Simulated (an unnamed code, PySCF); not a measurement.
Potential energy curve for BBe (anion, charge -1), lowest triplet found (which spin is the ground state isn't settled by this scan).

Computed with: NEVPT4(SD) = FIC NEVPT4(SD) on CASSCF(6,8)/aug-cc-pVDZ, frozen core run with the unnamed code; ROCCSDT(Q) = unnamed code with CCSDT(Q)/B on ROHF/aug-cc-pVDZ, frozen core; UKS-B3LYP/LANL2DZ = PySCF with unrestricted B3LYP/LANL2DZ.

Total energies in hartree (comparable only within one method and basis):

| R / Å | NEVPT4(SD) | ROCCSDT(Q) | UKS-B3LYP/LANL2DZ |
|---|---|---|---|
| 1.30 | -39.14367 | -39.12757 | -39.28216 |
| 1.39 | -39.19746 | -39.15990 | -39.33515 |
| 1.50 | -39.23965 | -39.20098 | -39.37599 |
| 1.57 | -39.25675 | -39.22774 | -39.39209 |
| 1.65 | -39.26955 | -39.24551 | -39.40369 |
| 1.73 | -39.27697 | -39.25730 | -39.40989 |
| 1.76 | -39.27867 | -39.26050 | -39.41114 |
| 1.81 | -39.28044 | -39.26462 | -39.41220 |
| 1.86 | -39.28111 | -39.26746 | -39.41220 |
| 1.94 | -39.28041 | -39.26995 | -39.41054 |
| 2.02 | -39.27815 | -39.27047 | -39.40750 |
| 2.15 | -39.27247 | -39.26865 | -39.40098 |
| 2.26 | — | -39.26562 | -39.39502 |

A dash means that the run gave no value there, or that the column was ended at a point which the program doubted or which failed a test of continuity chosen for this set; such a test can also cut sound points.

The scan ran from 1.30 to 6.06 Å; beyond the distances shown full CI changes its symmetry label. Where the anion isn't bound against loss of the electron, the finite basis alone holds it. The T1 diagnostic of CCSD on the restricted reference of ROCCSDT(Q) exceeds 0.045 at 1.30, 1.57 to 2.26 Å. The unrestricted determinant behind UKS-B3LYP/LANL2DZ is spin-contaminated at 1.30 to 2.15 Å (<S²> up to 2.8, against 2.00 for a pure triplet).
